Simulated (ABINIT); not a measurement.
Planning a run of ABINIT 10.8.3 on BAs (F-43m). The input:

```
acell 3*1.0 Angstrom
rprim 
  -0.000000000000 2.388500000000 2.388500000000
  2.388500000000 -0.000000000000 2.388500000000
  2.388500000000 2.388500000000 -0.000000000000
ntypat 2
znucl 5 33
natom 2
typat 1 2
xred 
  0.000000000000 0.000000000000 0.000000000000
  0.250000000000 0.250000000000 0.250000000000
pp_dirpath "pseudos"
pseudos "B.upf, As.upf"
ecut 44
ngkpt 6 6 6
nshiftk 1
shiftk 0 0 0
kptopt 1
chksymbreak 0
istwfk *1
occopt 1
irdwfk 1
optdriver 3
nband 86
ecuteps 7
inclvkb 2
awtr 1
symchi 1
indata_prefix "in"
outdata_prefix "out"
tmpdata_prefix "tmp"
```

```sh
OMP_NUM_THREADS=1 mpirun -n 4 abinit run.abi > log
```

**Question.** Estimate wall time and host memory on 4 MPI ranks of Intel Xeon Platinum 8223CL at 3.00GHz (Skylake/Cascade Lake), shared host.

It took 2.6 min; on shared hardware allow 77 s to 5.1 min. Peak host memory was 1.1 GiB.

[Paths, hosts, dates, memory and timing lines, banners, echoed tables and standing remarks are left out of the program output.]

[Logs are printed without paths, hosts, clocks, repeated set-up lines and the standing remarks that a program may print on its own settings, such as how far it seeks lower states.]

[Runs of the session that timed out or met a known fault of the program may be left out.]

[Hosts, paths, dates, database ids (printed as entryN), source tags and the programs' standing remarks are cut or masked in the printed files.]

[G0W0 gaps are taken among the corrected bands and points alone; a level outside them can change the order at an edge.]

[Where the unnamed code stands beside ABINIT at settings called matched, ABINIT's density can come from a denser mesh and the files from another edition; pairs whose starting gaps differed by over 0.03 eV were left out, so agreement reads better than it is.]
